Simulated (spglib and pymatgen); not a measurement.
Co(PtO₂)₃: one structure

```
CELL_PARAMETERS angstrom
      3.52847    -4.96532     0.00000
      3.52847     4.96532     0.00000
      0.00000     0.00000     3.19495
ATOMIC_POSITIONS crystal
  Co 0.50000 0.50000 0.50000
  Pt 0.00000 0.00000 0.50000
  Pt 0.00000 0.50000 0.00000
  Pt 0.50000 0.00000 0.00000
  O  0.64629 0.35371 0.00000
  O  0.35371 0.64629 0.00000
  O  0.91236 0.65832 0.50000
  O  0.08764 0.34168 0.50000
  O  0.65832 0.91236 0.50000
  O  0.34168 0.08764 0.50000
```

### Question
Convert this structure to an XYZ file.

### Answer

```xyz
10
Lattice="3.5285 -4.9653 0.0000 3.5285 4.9653 0.0000 0.0000 0.0000 3.1949" Properties=species:S:1:pos:R:3 pbc="T T T"
Co     3.5285     0.0000     1.5975
Pt     0.0000     0.0000     1.5975
Pt     1.7642     2.4827     0.0000
Pt     1.7642    -2.4827     0.0000
O      3.5285    -1.4528     0.0000
O      3.5285     1.4528     0.0000
O      5.5421    -1.2614     1.5975
O      1.5148     1.2614     1.5975
O      5.5421     1.2614     1.5975
O      1.5148    -1.2614     1.5975
```

The structure is the DFT-relaxed one (GGA, GGA+U or r2SCAN) of Materials Project entry mp-19238. Analysis: spglib and pymatgen, 0.01 Å.
